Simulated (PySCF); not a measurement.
C4H7BO, SMILES OB1CC(C)=C1.

The structure is a stationary point at PBE0-D3(BJ)/def2-SVP. The structure was generated by enumeration, and PubChem lists no compound with its InChIKey, so it may never have been made. The values are those of a single conformer.

Two levels are set side by side: PBE/def2-TZVP (PySCF) and ωB97X/def2-TZVP (PySCF). Same geometry, gas phase. Differences are taken from unrounded values.

```
quantity                     ωB97X
---------------------------  -----
orbital gap (eV)             11.38
highest occupied level (eV)  -9.57
lowest empty level (eV)       1.81
dipole moment (D)             1.58
mean polarisability (bohr³)   62.6
```

### Question
What does PBE give, and how far is it from ωB97X? (Estimate from the structure and the level; the computed values follow.)

### Answer

```
quantity                       PBE  PBE minus ωB97X
---------------------------  -----  ---------------
orbital gap (eV)              4.78            -6.60
highest occupied level (eV)  -6.19             3.38
lowest empty level (eV)      -1.41            -3.22
dipole moment (D)             1.51            -0.07
mean polarisability (bohr³)   65.9              3.3
```

PBE's occupied levels lie high since its potential decays too fast outside the molecule; exact exchange lowers them and widens the gap. Loosely held outer electrons make PBE densities more polarisable. Differences between two approximate levels are no errors against the true value.

Rough cost on one machine, each run with all the roots and properties that it gave: ωB97X against PBE within a factor of 2.
